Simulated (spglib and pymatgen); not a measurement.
ScGaPd: one structure

```cif
data_Ga4Pd4Sc4
_chemical_formula_sum 'Sc4 Ga4 Pd4'
_space_group_name_H-M_alt 'Pnma'
_space_group_IT_number 62
_space_group_name_Hall '-P 2ac 2n'
_cell_length_a 6.51756
_cell_length_b 4.25389
_cell_length_c 7.53475
_cell_angle_alpha 90.000
_cell_angle_beta 90.000
_cell_angle_gamma 90.000
loop_
_space_group_symop_operation_xyz
  'x, y, z'
  '-x, -y, -z'
  '-x+1/2, -y, z+1/2'
  'x+1/2, y, -z+1/2'
  'x+1/2, -y+1/2, -z+1/2'
  '-x+1/2, y+1/2, z+1/2'
  '-x, y+1/2, -z'
  'x, -y+1/2, z'
loop_
_atom_site_label
_atom_site_type_symbol
_atom_site_symmetry_multiplicity
_atom_site_Wyckoff_symbol
_atom_site_fract_x
_atom_site_fract_y
_atom_site_fract_z
_atom_site_occupancy
Sc1 Sc 4 c 0.00954 0.25000 0.70166 1
Ga1 Ga 4 c 0.28075 0.25000 0.39328 1
Pd1 Pd 4 c 0.17500 0.25000 0.06735 1
```

Problem. Which lines does a powder of this crystal give with Fe Kα radiation (λ = 1.93735 Å)?

Solution. Simulated powder pattern, Fe Kα, λ = 1.93735 Å (kinematic, ideal powder, no thermal factors, no anomalous dispersion; the 30 strongest lines at most, above 1 %, up to 2θ = 90°):

```csv
2θ (°),d (Å),I/Imax (%),hkl
22.67,4.929,44,(101)
29.80,3.767,17,(002)
30.32,3.704,26,(011)
34.59,3.259,32,(200)
35.01,3.220,17,(111)
43.95,2.588,52,(112)
43.98,2.587,20,(210)
46.29,2.465,34,(202)
46.64,2.447,92,(211)
48.83,2.344,6.3,(103)
53.22,2.163,100,(013)
54.03,2.133,11,(212)
54.19,2.127,62,(020)
55.30,2.087,47,(301)
56.32,2.053,16,(113)
58.28,1.989,7.6,(203)
59.47,1.953,6.9,(121)
61.95,1.882,4.4,(302)
63.07,1.852,4.4,(022)
64.73,1.810,5.4,(104)
65.03,1.802,26,(213)
65.89,1.781,11,(220)
68.50,1.721,22,(312)
72.88,1.631,7.2,(204)
73.96,1.610,17,(222)
81.11,1.490,31,(321)
82.56,1.468,4.9,(105)
83.63,1.453,5.5,(223)
86.72,1.411,5.6,(412)
89.31,1.378,4.8,(124)
```

Coordinates from mp-1095544 of the Materials Project (computed, not measured). Analysis: spglib and pymatgen, 0.01 Å.
